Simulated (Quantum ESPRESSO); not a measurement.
```
KYO2
1.0
    1.72825     0.99781     6.19410
   -1.72825     0.99781     6.19410
    0.00000    -1.99561     6.19410
K Y O
1 1 2
Direct
  0.00000   0.00000   0.00000
  0.50000   0.50000   0.50000
  0.22873   0.22873   0.22873
  0.77127   0.77127   0.77127
```
The cell comes from the Materials Project (a computed structure). It is KYO2 in R-3m; whether this form has been observed was not checked. Stability against distortions was not tested. The run has no spin polarisation.

A lattice sum over point charges, one formal value an element (K +1, Y +3, O -2), with no Sternheimer factor, costs far less than a self-consistent run. Taken along the main axis of each site's self-consistent tensor, it gives:

```json
[
 {"site": "K (atom 1)", "V along that axis, point charges (a.u.)": "-0.012"},
 {"site": "Y (atom 2)", "V along that axis, point charges (a.u.)": "0.008"},
 {"site": "O (atoms 3, 4)", "V along that axis, point charges (a.u.)": "-0.017"}
]
```

Question: How do the values of the PAW reconstruction of the field gradient on a scalar-relativistic PBE ground state (a modified build of Quantum ESPRESSO, JTH datasets) compare?

Answer: 
| site | Vzz, PAW (a.u.) | PAW over point charges |
|---|---|---|
| K | -0.403 | 33 |
| Y | 0.826 | 100 |
| O | 0.040 | -2.4 |
Along that axis the sign differs on O.  Cores are frozen. Against all-electron runs on small test molecules, this scheme's |Vzz| missed by +10 % on K, −2 to +6 % on O. Y had no test against all-electron runs.
